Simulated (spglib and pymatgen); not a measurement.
Zr2Al structure problem

```yaml
crystal:
  lattice:
    - [-3.42345, 3.42345, 2.68852]
    - [3.42345, -3.42345, 2.68852]
    - [3.42345, 3.42345, -2.68852]
  atoms:
    - { symbol: Zr, position: [0.84860, 0.65140, 0.50000] }
    - { symbol: Zr, position: [0.15140, 0.34860, 0.50000] }
    - { symbol: Zr, position: [0.65140, 0.15140, 0.80280] }
    - { symbol: Zr, position: [0.34860, 0.84860, 0.19720] }
    - { symbol: Al, position: [0.75000, 0.75000, 0.00000] }
    - { symbol: Al, position: [0.25000, 0.25000, 0.00000] }
```

Problem. Convert this structure to an XYZ file.

Solution. 
```xyz
6
Lattice="-3.4234 3.4234 2.6885 3.4234 -3.4234 2.6885 3.4234 3.4234 -2.6885" Properties=species:S:1:pos:R:3 pbc="T T T"
Zr     1.0366     2.3868     2.6885
Zr     2.3868     1.0366     0.0000
Zr     1.0366     4.4601     0.0000
Zr     2.3868    -1.0366     2.6885
Al     0.0000     0.0000     4.0328
Al     0.0000     0.0000     1.3443
```

Coordinates from mp-12773 of the Materials Project (computed, not measured). Analysis: spglib and pymatgen, 0.01 Å.
